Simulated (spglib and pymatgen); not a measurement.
Gd₂(Al₃Ir)₃ in Cmcm

```cif
data_Al36Gd8Ir12
_chemical_formula_sum 'Gd8 Al36 Ir12'
_space_group_name_H-M_alt 'Cmcm'
_space_group_IT_number 63
_space_group_name_Hall '-C 2c 2'
_cell_length_a 12.98825
_cell_length_b 7.58563
_cell_length_c 9.46548
_cell_angle_alpha 90.000
_cell_angle_beta 90.000
_cell_angle_gamma 90.000
loop_
_space_group_symop_operation_xyz
  'x, y, z'
  '-x, -y, -z'
  '-x, -y, z+1/2'
  'x, y, -z+1/2'
  'x, -y, -z'
  '-x, y, z'
  '-x, y, -z+1/2'
  'x, -y, z+1/2'
  'x+1/2, y+1/2, z'
  '-x+1/2, -y+1/2, -z'
  '-x+1/2, -y+1/2, z+1/2'
  'x+1/2, y+1/2, -z+1/2'
  'x+1/2, -y+1/2, -z'
  '-x+1/2, y+1/2, z'
  '-x+1/2, y+1/2, -z+1/2'
  'x+1/2, -y+1/2, z+1/2'
loop_
_atom_site_label
_atom_site_type_symbol
_atom_site_symmetry_multiplicity
_atom_site_Wyckoff_symbol
_atom_site_fract_x
_atom_site_fract_y
_atom_site_fract_z
_atom_site_occupancy
Gd1 Gd 8 g 0.33829 0.33302 0.25000 1
Al1 Al 16 h 0.16674 0.16862 0.07374 1
Al2 Al 8 g 0.10394 0.44340 0.25000 1
Al3 Al 8 f 0.00000 0.66612 0.04822 1
Al4 Al 4 c 0.00000 0.13017 0.25000 1
Ir1 Ir 8 e 0.32833 0.00000 0.00000 1
Ir2 Ir 4 a 0.00000 0.00000 0.00000 1
```

Question: Do the factor-group analysis of the Γ-point phonons.

Answer: Point group mmm, 28 atoms in the primitive cell, 84 modes. Γ = 11Ag + 11B1g + 8B2g + 9B3g + 8Au + 12B1u + 14B2u + 11B3u. Acoustic: B1u + B2u + B3u. IR active: 11B1u + 13B2u + 10B3u. Raman active: 11Ag + 11B1g + 8B2g + 9B3g. Silent: 8Au. (Labels as in phonopy's character tables, standard setting.)

Structure: Materials Project mp-569472, relaxed with DFT. Analysis: spglib and pymatgen, 0.01 Å.
